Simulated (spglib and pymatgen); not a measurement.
# Ce₂Al₂Co₁₅ structure problem

```yaml
crystal:
  lattice:
    - [4.17127, 2.40828, 4.10095]
    - [-4.17127, 2.40828, 4.10095]
    - [0.00000, -4.81657, 4.10095]
  atoms:
    - { symbol: Ce, position: [0.35429, 0.35429, 0.35429] }
    - { symbol: Ce, position: [0.64571, 0.64571, 0.64571] }
    - { symbol: Al, position: [0.10555, 0.10555, 0.10555] }
    - { symbol: Al, position: [0.89445, 0.89445, 0.89445] }
    - { symbol: Co, position: [0.00000, 0.28596, 0.71404] }
    - { symbol: Co, position: [0.00000, 0.71404, 0.28596] }
    - { symbol: Co, position: [0.71404, 0.00000, 0.28596] }
    - { symbol: Co, position: [0.28596, 0.00000, 0.71404] }
    - { symbol: Co, position: [0.28596, 0.71404, 0.00000] }
    - { symbol: Co, position: [0.71404, 0.28596, 0.00000] }
    - { symbol: Co, position: [0.35119, 0.35119, 0.85332] }
    - { symbol: Co, position: [0.64880, 0.64880, 0.14668] }
    - { symbol: Co, position: [0.85332, 0.35119, 0.35119] }
    - { symbol: Co, position: [0.14668, 0.64880, 0.64881] }
    - { symbol: Co, position: [0.35119, 0.85332, 0.35119] }
    - { symbol: Co, position: [0.64880, 0.14668, 0.64881] }
    - { symbol: Co, position: [0.00000, 0.00000, 0.50000] }
    - { symbol: Co, position: [0.50000, 0.00000, 0.00000] }
    - { symbol: Co, position: [0.00000, 0.50000, 0.00000] }
```

Problem. Compute the reciprocal basis b1, b2, b3 (a_i·b_j = 2π δ_ij).

Solution. rows in 1/Å:
```
 0.7532   0.4348   0.5107
-0.7532   0.4348   0.5107
 0.0000  -0.8697   0.5107
```

Zone volume 1.004 Å⁻³.

Problem. Reduce the Γ-centred 6×6×6 Monkhorst–Pack mesh by symmetry and time reversal: how many points are left?

Solution. 32 of 216.

Coordinates from mp-16484 of the Materials Project (computed, not measured). By spglib and pymatgen, symprec 0.01 Å.
